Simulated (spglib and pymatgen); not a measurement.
Space group Fm-3m (No. 225); a = b = c = 10.720 Å, α = β = γ = 90.00°

```json
[
 {"atom": "Rb", "site": "8c", "symmetry": "-43m", "x": "0.2500", "y": "0.2500", "z": "0.2500"},
 {"atom": "Na", "site": "4a", "symmetry": "m-3m", "x": "0.0000", "y": "0.0000", "z": "0.0000"},
 {"atom": "Tm", "site": "4b", "symmetry": "m-3m", "x": "0.5000", "y": "0.5000", "z": "0.5000"},
 {"atom": "Cl", "site": "24e", "symmetry": "4m.m", "x": "0.0000", "y": "0.0000", "z": "0.2577"}
]
```

Task: Do the factor-group analysis of the Γ-point phonons.

Result: Point group m-3m, 10 atoms in the primitive cell, 30 modes. Γ = A1g + Eg + T1g + 2T2g + 5T1u + T2u. Acoustic: T1u. IR active: 4T1u. Raman active: A1g + Eg + 2T2g. Silent: T1g + T2u. (Labels as in phonopy's character tables, standard setting.)

Task: State what symmetry allows for the dielectric, piezoelectric and elastic tensors.

Result: 
```
Quantity                                                                                Value
------------------------  -------------------------------------------------------------------
Point group                                                                              m-3m
Centre of inversion                                                                       yes
Chiral (Sohncke) group                                                                     no
Spontaneous polarisation                                                            forbidden
Dielectric tensor                                       1 independent; non-zero ε11, ε22, ε33
Piezoelectric tensor                                                                 all zero
Elastic tensor            3 independent; non-zero C11, C12, C13, C22, C23, C33, C44, C55, C66
```

(Cartesian frame: a along x, b in the xy plane; Voigt indices.)

The structure is the DFT-relaxed one (GGA, GGA+U or r2SCAN) of Materials Project entry mp-567498. By spglib and pymatgen, symprec 0.01 Å.
